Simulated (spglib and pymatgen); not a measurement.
A powder of KAs4BrO6 is hexagonal.

Simulated powder pattern, Cu Kα, λ = 1.54184 Å (kinematic, ideal powder, no thermal factors, no anomalous dispersion; the 18 strongest lines at most, above 1 %, up to 2θ = 90°):

```tsv
2θ (°)	I/Imax (%)
9.58	13
19.17	6.7
19.23	23
27.28	100
33.52	58
34.94	12
35.01	9.4
38.93	7.4
43.74	13
44.91	14
49.25	14
52.37	15
56.21	24
59.93	11
60.99	17
70.44	10
77.08	9.1
81.23	7.5
```

Q: Assign Miller indices and find the cell.

A: Centring P, a = b = 5.3472 Å, c = 9.2311 Å, α = β = 90.00°, γ = 120.00°. Lines: 9.58° (0001), 19.17° (1 0 -1 0), 19.23° (0002), 27.28° (1 0 -1 2), 33.52° (1 1 -2 0), 34.94° (1 1 -2 1), 35.01° (1 0 -1 3), 38.93° (1 1 -2 2), 43.74° (2 0 -2 2), 44.91° (1 1 -2 3), 49.25° (2 0 -2 3), 52.37° (1 1 -2 4), 56.21° (2 1 -3 2), 59.93° (3 0 -3 0), 60.99° (1 1 -2 5), 70.44° (2 2 -4 0), 77.08° (3 1 -4 2), 81.23° (3 0 -3 5). The structure behind the pattern has space group P6/mmm (No. 191); the lines alone need not fix it.

Coordinates from mp-23083 of the Materials Project (computed, not measured). Analysis: spglib and pymatgen, 0.01 Å.
